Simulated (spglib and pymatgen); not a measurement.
A powder of Sc₆Ga₁₆Ru₇ is cubic.

Simulated powder pattern, Cu Kα1, λ = 1.54056 Å (kinematic, ideal powder, no thermal factors, no anomalous dispersion; the 18 strongest lines at most, above 1 %, up to 2θ = 90°):

```csv
2θ (°),I/Imax (%)
12.42,10
14.35,9.9
24.98,14
35.62,5.9
37.86,12
41.37,100
43.36,11
44.00,4.8
46.52,5.0
48.93,12
53.52,3.9
57.32,3.9
59.93,11
69.34,6.1
75.43,21
76.81,5.8
80.91,4.5
89.89,6.4
```

Assign Miller indices and find the cell.

Centring F, a = b = c = 12.3368 Å, α = β = γ = 90.00°. Lines: 12.42° (111), 14.35° (200), 24.98° (222), 35.62° (422), 37.86° (333)+(511), 41.37° (440), 43.36° (531), 44.00° (600)+(442), 46.52° (620), 48.93° (622), 53.52° (640), 57.32° (731)+(553), 59.93° (800), 69.34° (753)+(911), 75.43° (844), 76.81° (933)+(755), 80.91° (666)+(10 2 2), 89.89° (880). The structure behind the pattern has space group Fm-3m (No. 225); the lines alone need not fix it.

The structure is the DFT-relaxed one (GGA, GGA+U or r2SCAN) of Materials Project entry mp-979260. (spglib and pymatgen; tolerance 0.01 Å.)
